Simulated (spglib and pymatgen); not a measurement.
Space group Cmc2₁ (No. 36); a = 4.3980 Å, b = 26.5500 Å, c = 7.3345 Å, α = β = γ = 90.00°

```
atom  site  symmetry       x       y       z
----  ----  --------  ------  ------  ------
Dy      4a       m..  0.0000  0.1730  0.2553
Dy      4a       m..  0.0000  0.4759  0.2367
Sn      4a       m..  0.0000  0.1195  0.7306
Sn      4a       m..  0.0000  0.2954  0.0501
Sn      4a       m..  0.0000  0.5963  0.1145
Sn      4a       m..  0.0000  0.0477  0.3973
Sn      4a       m..  0.0000  0.2906  0.4773
Rh      4a       m..  0.0000  0.0502  0.0189
Rh      4a       m..  0.0000  0.2235  0.7650
Rh      4a       m..  0.0000  0.6059  0.4824
```

Q: Do the factor-group analysis of the Γ-point phonons.

A: Point group mm2, 20 atoms in the primitive cell, 60 modes. Γ = 20A1 + 10A2 + 10B1 + 20B2. Acoustic: A1 + B1 + B2. IR active: 19A1 + 9B1 + 19B2. Raman active: 19A1 + 10A2 + 9B1 + 19B2. Silent: none. (Labels as in phonopy's character tables, standard setting.)

Q: Can this crystal be polar, piezoelectric or chiral, and how many independent tensor components has it?

A: Point group: mm2
Centre of inversion: no
Chiral (Sohncke) group: no
Spontaneous polarisation: allowed, components z
Dielectric tensor: 3 independent; non-zero ε11, ε22, ε33
Piezoelectric tensor: 5 independent; non-zero d15, d24, d31, d32, d33
Elastic tensor: 9 independent; non-zero C11, C12, C13, C22, C23, C33, C44, C55, C66

(Cartesian frame: a along x, b in the xy plane; Voigt indices.)

The structure is the DFT-relaxed one (GGA, GGA+U or r2SCAN) of Materials Project entry mp-1106269. Analysis: spglib and pymatgen, 0.01 Å.
